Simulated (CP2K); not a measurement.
Band structure of Li3Tl (Fm-3m, 4 atoms in the cell).

```
CELL_PARAMETERS angstrom
      4.67813     0.00000     0.00000
      2.33907     4.05138     0.00000
      2.33907     1.35046     3.81968
ATOMIC_POSITIONS crystal
  Li 0.75000 0.75000 0.75000
  Li 0.25000 0.25000 0.25000
  Li 0.50000 0.50000 0.50000
  Tl 0.00000 0.00000 0.00000
```

Method of the run: CP2K with PBEsol, GPW, DZVP-MOLOPT-SR-GTH basis, GTH-PBE potentials (GTH_POTENTIALS).

Settings: CUTOFF = 500 Ry; REL_CUTOFF = 50 Ry; SMEAR/METHOD = FERMI_DIRAC; ELECTRONIC_TEMPERATURE = 1160.45 K; KPOINTS/SCHEME = MACDONALD 6 6 6 0.08333333333 0.08333333333 0.08333333333; XC_FUNCTIONAL = PBE:PBESOL; Li/BASIS_SET = DZVP-MOLOPT-SR-GTH-q3; Li/POTENTIAL = GTH-PBE-q3; Tl/BASIS_SET = DZVP-MOLOPT-SR-GTH-q13; Tl/POTENTIAL = GTH-PBE-q13; METHOD = GPW; EPS_DEFAULT = 1e-11; EXTRAPOLATION = USE_GUESS; NGRIDS = 5.

The starting cell comes from a database of computed structures (which also holds hypothetical and non-ambient phases and stackings), without a prior relaxation at this level. Spin-orbit coupling is off. Values carry the incompleteness of an atom-centred basis. The potentials were made for another functional than the one used.

Levels in eV from the Fermi level, bands 9 to 14:
```csv
point,9,10,11,12,13,14
Γ,-7.53,2.36,2.36,2.36,4.03,4.17
X,-6.06,-2.21,-0.88,-0.88,1.77,4.11
W,-6.06,-1.64,-1.64,-1.30,4.10,5.44
K,-6.10,-1.89,-1.78,-0.39,2.69,5.53
L,-6.49,-2.81,1.34,1.34,3.16,3.16
U,-6.10,-1.89,-1.78,-0.39,2.69,5.53
```

Bands cross the Fermi level along this path, so the cell is metallic at this level.

Higher empty bands are left out: an atom-centred basis made for the valence describes them poorly.
